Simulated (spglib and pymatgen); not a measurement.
Space group Pm-3m (No. 221); a = b = c = 3.5868 Å, α = β = γ = 90.00°

```json
[
 {"atom": "Ti", "site": "1a", "symmetry": "m-3m", "x": "0.0000", "y": "0.0000", "z": "0.0000"},
 {"atom": "Co", "site": "3c", "symmetry": "4/mm.m", "x": "0.0000", "y": "0.5000", "z": "0.5000"}
]
```

In a 2×2×2 supercell of the conventional cell, repeated periodically, the Co atom at (0.0000, 0.5000, 0.5000) of the first cell is removed; no atom relaxes.

Which space group has the crystal after this change?

Tetragonal, point group 4/mmm (order 16, from 48), Pearson symbol tP31. Sites in one of the equivalent settings:

Space group P4/mmm (No. 123); a = 7.1736 Å, b = 7.1736 Å, c = 7.1736 Å, α = 90.00°, β = 90.00°, γ = 90.00°

```
atom  site  symmetry       x       y       z
----  ----  --------  ------  ------  ------
Ti      4j      m.2m  0.2500  0.2500  0.0000
Ti      4k      m.2m  0.2500  0.2500  0.5000
Co      8s       .m.  0.0000  0.2500  0.2500
Co      8t       .m.  0.2500  0.5000  0.2500
Co      2f      mmm.  0.0000  0.5000  0.0000
Co      1c     4/mmm  0.5000  0.5000  0.0000
Co      1b     4/mmm  0.0000  0.0000  0.5000
Co      2e      mmm.  0.0000  0.5000  0.5000
Co      1d     4/mmm  0.5000  0.5000  0.5000
```

Structure: Materials Project mp-608, relaxed with DFT. Analysis: spglib and pymatgen, 0.01 Å.
